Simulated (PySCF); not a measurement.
Gas-phase reaction: 2 Ge(OH)4 + 4 H = Ge2O2 + 6 H2O

Computed with PySCF and rigid-rotor harmonic-oscillator thermochemistry at 1 bar. † marks an energy on the PBE0/def2-TZVP geometry and frequencies. MP2 and CCSD(T) freeze the core. Open shells (unrestricted): H (multiplicity 2); the rest are closed-shell singlets. Ge: all electrons, no relativistic terms. Ge(OH)4, Ge2O2: computed as isolated molecules; such fragments, hydroxides, amides, oligomers or adducts are transient or little studied in the gas. MP2 isn't extrapolated to the basis-set limit; its ΔH°(298 K) is -391.2 kJ in def2-SVP and -469.1 kJ in def2-TZVPP. CCSD(T) isn't extrapolated to the basis-set limit; its ΔH°(298 K) is -472.6 kJ in def2-SVP and -524.6 kJ in def2-TZVPP. The harmonic model lacks anharmonicity and excited electronic states, which grow with temperature; levels with a mode under 35 cm⁻¹ are left out. Internal rotation in Ge(OH)4 is treated as a harmonic vibration of one conformer, which makes the entropy rough.

ΔH° and ΔS° at 298 K: CCSD(T)/def2-TZVPP† -525 kJ, 266 J/K; M06-2X/def2-TZVP† -436 kJ, 266 J/K; MP2/def2-SVP† -391 kJ, 266 J/K.

With the heat capacities included, give log10 K (1 bar) at 600, 1200, 1600, 2000, 2500 K from CCSD(T)/def2-TZVPP†, M06-2X/def2-TZVP†, MP2/def2-SVP†.


| T (K) | CCSD(T)/def2-TZVPP† | M06-2X/def2-TZVP† | MP2/def2-SVP† |
|---|---|---|---|
| 600 | 58.8 | 51.1 | 47.2 |
| 1200 | 33.8 | 30.0 | 28.0 |
| 1600 | 27.0 | 24.1 | 22.7 |
| 2000 | 22.7 | 20.4 | 19.2 |
| 2500 | 19.0 | 17.2 | 16.2 |
